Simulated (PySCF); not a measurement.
Gas-phase reaction: 2 TaCl₄NH₂ + H₂ + Cl₂ ⇌ 2 TaCl₅ + 2 NH₃

Energies from PySCF, thermal terms from the rigid-rotor harmonic-oscillator model, ideal gas at 1 bar. † marks an energy on the PBE0/def2-TZVP geometry and frequencies; other levels use their own. CCSD(T) freezes the core. All species are closed-shell singlets. B3LYP is the form with VWN-RPA correlation. Ta: scalar-relativistic def2 core potential, no spin-orbit coupling. TaCl₄NH₂: computed as isolated molecules; such fragments, hydroxides, amides, oligomers or adducts are transient or little studied in the gas. CCSD(T) isn't extrapolated to the basis-set limit.

```json
[
 {"level": "B3LYP/def2-TZVP†", "ΔH°(298 K), kJ": "-208"},
 {"level": "CCSD(T)/def2-SVP†", "ΔH°(298 K), kJ": "…"},
 {"level": "HF/def2-TZVP†", "ΔH°(298 K), kJ": "-216"},
 {"level": "PBE0/def2-TZVP", "ΔH°(298 K), kJ": "…"},
 {"level": "LDA/def2-TZVP†", "ΔH°(298 K), kJ": "-206"},
 {"level": "ωB97M-V/def2-TZVP†", "ΔH°(298 K), kJ": "…"}
]
```

### Question
Complete the blanks.

### Answer

- CCSD(T)/def2-SVP†, ΔH°(298 K), kJ: -217
- PBE0/def2-TZVP, ΔH°(298 K), kJ: -217
- ωB97M-V/def2-TZVP†, ΔH°(298 K), kJ: -202
